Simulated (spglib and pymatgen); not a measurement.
**Ho5NiSb2 in Pnma**

Space group Pnma (No. 62); a = 12.084 Å, b = 8.692 Å, c = 7.908 Å, α = β = γ = 90.00°

```json
[
 {"atom": "Ho", "site": "8d", "symmetry": "1", "x": "0.0668", "y": "0.5380", "z": "0.1786"},
 {"atom": "Ho", "site": "4c", "symmetry": ".m.", "x": "0.1920", "y": "0.2500", "z": "0.8720"},
 {"atom": "Ho", "site": "4c", "symmetry": ".m.", "x": "0.2953", "y": "0.2500", "z": "0.3410"},
 {"atom": "Ho", "site": "4c", "symmetry": ".m.", "x": "0.0008", "y": "0.2500", "z": "0.4550"},
 {"atom": "Ni", "site": "4c", "symmetry": ".m.", "x": "0.0112", "y": "0.2500", "z": "0.0740"},
 {"atom": "Sb", "site": "8d", "symmetry": "1", "x": "0.1734", "y": "0.0074", "z": "0.5666"}
]
```

### Question
Expand the sites to the full conventional cell.

### Answer
32 atoms, in fractional coordinates:

| atom | x | y | z |
|---|---|---|---|
| Ho | 0.0668 | 0.5380 | 0.1786 |
| Ho | 0.0668 | 0.9620 | 0.1786 |
| Ho | 0.4332 | 0.0380 | 0.6786 |
| Ho | 0.4332 | 0.4620 | 0.6786 |
| Ho | 0.5668 | 0.5380 | 0.3214 |
| Ho | 0.5668 | 0.9620 | 0.3214 |
| Ho | 0.9332 | 0.0380 | 0.8214 |
| Ho | 0.9332 | 0.4620 | 0.8214 |
| Ho | 0.1920 | 0.2500 | 0.8720 |
| Ho | 0.3080 | 0.7500 | 0.3720 |
| Ho | 0.6920 | 0.2500 | 0.6280 |
| Ho | 0.8080 | 0.7500 | 0.1280 |
| Ho | 0.2047 | 0.7500 | 0.8410 |
| Ho | 0.2953 | 0.2500 | 0.3410 |
| Ho | 0.7047 | 0.7500 | 0.6590 |
| Ho | 0.7953 | 0.2500 | 0.1590 |
| Ho | 0.0008 | 0.2500 | 0.4550 |
| Ho | 0.4992 | 0.7500 | 0.9550 |
| Ho | 0.5008 | 0.2500 | 0.0450 |
| Ho | 0.9992 | 0.7500 | 0.5450 |
| Ni | 0.0112 | 0.2500 | 0.0740 |
| Ni | 0.4888 | 0.7500 | 0.5740 |
| Ni | 0.5112 | 0.2500 | 0.4260 |
| Ni | 0.9888 | 0.7500 | 0.9260 |
| Sb | 0.1734 | 0.0074 | 0.5666 |
| Sb | 0.1734 | 0.4926 | 0.5666 |
| Sb | 0.3266 | 0.5074 | 0.0666 |
| Sb | 0.3266 | 0.9926 | 0.0666 |
| Sb | 0.6734 | 0.0074 | 0.9334 |
| Sb | 0.6734 | 0.4926 | 0.9334 |
| Sb | 0.8266 | 0.5074 | 0.4334 |
| Sb | 0.8266 | 0.9926 | 0.4334 |

The structure is the DFT-relaxed one (GGA, GGA+U or r2SCAN) of Materials Project entry mp-640383. (spglib and pymatgen; tolerance 0.01 Å.)
